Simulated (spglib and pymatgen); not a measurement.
**SrCa₃ structure problem**

This cell was written in a non-standard basis with a shifted origin.

```
SrCa3
1.0
   -2.86603    -2.86603    16.99186
    2.86603    -2.86603    -5.66396
    2.86603     2.86603     5.66396
Ca Sr
6 2
Cartesian
  0.82633   0.62783   5.15998
  0.82633  -2.23820  13.65590
  3.69236   0.62783   2.32800
  0.82633  -2.23820   7.99195
  0.82633  -2.23820   2.32799
  0.82633   0.62783  16.48789
 -2.03970  -2.23820  16.48788
  0.82633   0.62783  10.82393
```

Problem. Reduce this cell to its standard setting and name the space group.

Solution. Tetragonal, point group 4/mmm, Pearson symbol tI8; the primitive cell holds 4 atoms. Sites, in one of the equivalent choices of origin:

Space group I4/mmm (No. 139); a = b = 5.732 Å, c = 11.328 Å, α = β = γ = 90.00°

| atom | site | symmetry | x | y | z |
|---|---|---|---|---|---|
| Sr | 2a | 4/mmm | 0.0000 | 0.0000 | 0.0000 |
| Ca | 4d | -4m2 | 0.0000 | 0.5000 | 0.2500 |
| Ca | 2b | 4/mmm | 0.0000 | 0.0000 | 0.5000 |

Structure: Materials Project mp-1187169, relaxed with DFT. Worked out with spglib and pymatgen to 0.01 Å.
